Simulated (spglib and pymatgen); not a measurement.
Space group Immm (No. 71); a = 4.3601 Å, b = 9.5438 Å, c = 12.7652 Å, α = β = γ = 90.00°

```csv
atom,site,symmetry,x,y,z
Tm,2c,mmm,0.0000,0.0000,0.5000
Tm,4i,mm2,0.0000,0.0000,0.2042
Ga,8l,m..,0.0000,0.2809,0.3580
Ga,8l,m..,0.0000,0.3696,0.1572
Ag,2b,mmm,0.5000,0.0000,0.0000
Ag,4g,m2m,0.0000,0.1878,0.0000
```

Expand the sites to the full conventional cell.

28 atoms, in fractional coordinates:

| atom | x | y | z |
|---|---|---|---|
| Tm | 0.0000 | 0.0000 | 0.5000 |
| Tm | 0.5000 | 0.5000 | 0.0000 |
| Tm | 0.0000 | 0.0000 | 0.2042 |
| Tm | 0.0000 | 0.0000 | 0.7958 |
| Tm | 0.5000 | 0.5000 | 0.2958 |
| Tm | 0.5000 | 0.5000 | 0.7042 |
| Ga | 0.0000 | 0.2809 | 0.3580 |
| Ga | 0.0000 | 0.2809 | 0.6420 |
| Ga | 0.0000 | 0.7191 | 0.3580 |
| Ga | 0.0000 | 0.7191 | 0.6420 |
| Ga | 0.5000 | 0.2191 | 0.1420 |
| Ga | 0.5000 | 0.2191 | 0.8580 |
| Ga | 0.5000 | 0.7809 | 0.1420 |
| Ga | 0.5000 | 0.7809 | 0.8580 |
| Ga | 0.0000 | 0.3696 | 0.1572 |
| Ga | 0.0000 | 0.3696 | 0.8428 |
| Ga | 0.0000 | 0.6304 | 0.1572 |
| Ga | 0.0000 | 0.6304 | 0.8428 |
| Ga | 0.5000 | 0.1304 | 0.3428 |
| Ga | 0.5000 | 0.1304 | 0.6572 |
| Ga | 0.5000 | 0.8696 | 0.3428 |
| Ga | 0.5000 | 0.8696 | 0.6572 |
| Ag | 0.0000 | 0.5000 | 0.5000 |
| Ag | 0.5000 | 0.0000 | 0.0000 |
| Ag | 0.0000 | 0.1878 | 0.0000 |
| Ag | 0.0000 | 0.8122 | 0.0000 |
| Ag | 0.5000 | 0.3122 | 0.5000 |
| Ag | 0.5000 | 0.6878 | 0.5000 |

The structure is the DFT-relaxed one (GGA, GGA+U or r2SCAN) of Materials Project entry mp-1103847. (spglib and pymatgen; tolerance 0.01 Å.)
